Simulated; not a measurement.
**Convergence series on BeO (P6_3mc, 4 atoms in the cell)**

```yaml
crystal:
  lattice:
    - [2.72095, 0.00000, 0.00000]
    - [-1.36048, 2.35642, 0.00000]
    - [0.00000, 0.00000, 4.41934]
  atoms:
    - { symbol: Be, position: [0.33333, 0.66667, 0.00016] }
    - { symbol: Be, position: [0.66667, 0.33333, 0.50016] }
    - { symbol: O, position: [0.33333, 0.66667, 0.37734] }
    - { symbol: O, position: [0.66667, 0.33333, 0.87734] }
```

Level of theory: PBE, PAW files (plane waves).

The starting cell comes from a database of computed structures (which also holds hypothetical and non-ambient phases and stackings), without a prior relaxation at this level. Its lattice was rescaled by a random factor within 2.5 % of one. The program's pressure includes its estimate of the finite-basis (Pulay) stress.

Held fixed: kpoints.mp_grid.grid = 7 7 4; hamiltonian.xc = pbe; hamiltonian.pseudopotentials = {kind: paw} (the program's default PAW files); scf.occupations.method = fixed.

ΔF is the free energy per atom less that of the last row (840 eV).

The first pressure column holds the program's estimate of the finite-basis (Pulay) stress, which hides part of the cutoff error; the other is without it.

The series runs over basis.ecutwfc = 170 eV; 210 eV; 250 eV; 295 eV; 335 eV; 380 eV; 420 eV; 485 eV; 545 eV; 630 eV; 735 eV; 840 eV.

Question: From which setting on does the pressure stay within 0.05 GPa of the last one?

Answer: From basis.ecutwfc = 380 eV on; the one before it is off by 0.41 GPa. The value it settles on is -2.14 GPa at this level of theory and with the other settings as held.

```tsv
basis.ecutwfc	ΔF (meV/atom)	pressure (GPa)	largest force (eV/Å)	gap on the mesh (eV)	pressure at a fixed set of plane waves (GPa)	plane waves	iterations
170 eV	5967.2	10.89	0.085	5.557	-345.65	135	6
210 eV	2088.7	16.05	0.010	6.778	-171.33	197	6
250 eV	679.2	-3.09	0.022	7.192	-75.16	251	8
295 eV	187.6	-4.51	0.028	7.284	-28.59	313	7
335 eV	55.4	-2.55	0.025	7.343	-11.92	391	7
380 eV	10.4	-2.12	0.025	7.356	-4.53	465	7
420 eV	1.87	-2.11	0.025	7.362	-2.61	549	7
485 eV	0.49	-2.12	0.025	7.362	-2.13	687	7
545 eV	0.37	-2.12	0.025	7.362	-2.15	809	7
630 eV	0.18	-2.14	0.025	7.361	-2.14	1039	7
735 eV	0.13	-2.14	0.025	7.361	-2.15	1279	7
840 eV	0.00	-2.14	0.025	7.361	-2.16	1557	7
```

The gap is read on the k-point mesh of the run and can differ from the gap over the whole zone at this level.

Keys are those of the program.
